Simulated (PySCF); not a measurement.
Gas-phase reaction: BF3 + 2 (HBO2)3 = 3 BF(OH)2 + 2 B2O3

Computed with PySCF and rigid-rotor harmonic-oscillator thermochemistry at 1 bar. † marks an energy on the PBE0/def2-TZVP geometry and frequencies; other levels use their own. MP2 freezes the core. All species are closed-shell singlets. BF(OH)2: computed as isolated molecules; such fragments, hydroxides, amides, oligomers or adducts are transient or little studied in the gas. MP2 isn't extrapolated to the basis-set limit.

ωB97X-V/def2-TZVP† gives ΔH°(298 K) = 847 kJ.

**Question.** What do PBE0/def2-TZVP, MP2/def2-TZVPP†, LDA/def2-TZVP† give?

**Answer.** PBE0/def2-TZVP: 836 kJ; MP2/def2-TZVPP†: 803 kJ; LDA/def2-TZVP†: 932 kJ. For scale, ΔH°(298 K) is 847 kJ at this level, 833 kJ at ωB97M-V/def2-TZVP†, and runs from 414 to 932 kJ over the 18 levels computed.
